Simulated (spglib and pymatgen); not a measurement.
Space group Pm-3m (No. 221); a = b = c = 4.917 Å, α = β = γ = 90.00°

```
atom  site  symmetry       x       y       z
----  ----  --------  ------  ------  ------
Sm      3d    4/mm.m  0.0000  0.0000  0.5000
Sn      1b      m-3m  0.5000  0.5000  0.5000
N       1a      m-3m  0.0000  0.0000  0.0000
```

Q: Which reflections appear in the electron diffraction pattern down [101]?

A: one of each Friedel pair, out to 1.00 1/Å (kinematic intensities, thin crystal, no double diffraction; above 0.5 % of the strongest):

```
hkl      g (1/Å)  d (Å)  I (%)
-------  -------  -----  -----
010        0.203  4.917    2.2
1 1 -1     0.352  2.839    100
1 -1 -1    0.352  2.839    100
020        0.407  2.458    100
2 0 -2     0.575  1.738     55
1 3 -1     0.675  1.482     32
1 -3 -1    0.675  1.482     32
2 2 -2     0.705  1.419     37
2 -2 -2    0.705  1.419     37
040        0.814  1.229     27
3 1 -3     0.887  1.128     18
3 -1 -3    0.887  1.128     18
2 4 -2     0.996  1.004     16
2 -4 -2    0.996  1.004     16
```

Structure: Materials Project mp-1206990, relaxed with DFT. (spglib and pymatgen; tolerance 0.01 Å.)
